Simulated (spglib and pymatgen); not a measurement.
A powder of Eu(Ag2Sb)2 is trigonal.

Simulated powder pattern, Cu Kα, λ = 1.54184 Å (kinematic, ideal powder, no thermal factors, no anomalous dispersion; the 18 strongest lines at most, above 1 %, up to 2θ = 90°):

```tsv
2θ (°)	I/Imax (%)
10.68	8.9
26.09	12
28.27	7.3
33.43	93
36.33	13
38.13	100
42.58	16
43.72	4.2
51.60	26
56.53	6.2
58.47	6.1
59.38	10
64.15	6.2
65.93	24
68.90	17
71.96	6.4
81.57	10
89.47	5.1
```

Q: Assign Miller indices and find the cell.

A: Centring R, a = b = 4.721 Å, c = 24.847 Å, α = β = 90.00°, γ = 120.00°. Lines: 10.68° (0003), 26.09° (1 0 -1 4), 28.27° (0 1 -1 5), 33.43° (1 0 -1 7), 36.33° (0 1 -1 8), 38.13° (1 1 -2 0), 42.58° (1 0 -1 10), 43.72° (0 0 0 12), 51.60° (0 2 -2 7), 56.53° (0 1 -1 14), 58.47° (0 2 -2 10), 59.38° (1 1 -2 12), 64.15° (1 0 -1 16), 65.93° (2 1 -3 7), 68.90° (3 0 -3 0), 71.96° (2 1 -3 10), 81.57° (2 2 -4 0), 89.47° (2 1 -3 16). The structure behind the pattern has space group R-3m, hexagonal axes (No. 166); the lines alone need not fix it.

Structure: Materials Project mp-1078223, relaxed with DFT. (spglib and pymatgen; tolerance 0.01 Å.)
